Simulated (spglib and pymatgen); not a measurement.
```cif
data_Ba8Cu12S24V4
_chemical_formula_sum 'Ba8 V4 Cu12 S24'
_space_group_name_H-M_alt 'C2/c'
_space_group_IT_number 15
_space_group_name_Hall '-C 2yc'
_cell_length_a 15.21453
_cell_length_b 8.98209
_cell_length_c 10.75884
_cell_angle_alpha 90.000
_cell_angle_beta 133.363
_cell_angle_gamma 90.000
loop_
_atom_site_label
_atom_site_type_symbol
_atom_site_symmetry_multiplicity
_atom_site_Wyckoff_symbol
_atom_site_fract_x
_atom_site_fract_y
_atom_site_fract_z
_atom_site_occupancy
Ba1 Ba 8 f 0.18002 0.03487 0.05557 1
V1 V 4 e 0.00000 0.36138 0.25000 1
Cu1 Cu 8 f 0.01158 0.66523 0.00762 1
Cu2 Cu 4 e 0.00000 0.66590 0.25000 1
S1 S 8 f 0.38434 0.00015 0.01796 1
S2 S 8 f 0.37994 0.31551 0.26212 1
S3 S 8 f 0.12158 0.22645 0.25657 1
```

Question: Do the factor-group analysis of the Γ-point phonons.

Answer: Point group 2/m, 24 atoms in the primitive cell, 72 modes. Γ = 17Ag + 19Bg + 17Au + 19Bu. Acoustic: Au + 2Bu. IR active: 16Au + 17Bu. Raman active: 17Ag + 19Bg. Silent: none. (Labels as in phonopy's character tables, standard setting.)

Coordinates from mp-560493 of the Materials Project (computed, not measured). Worked out with spglib and pymatgen to 0.01 Å.
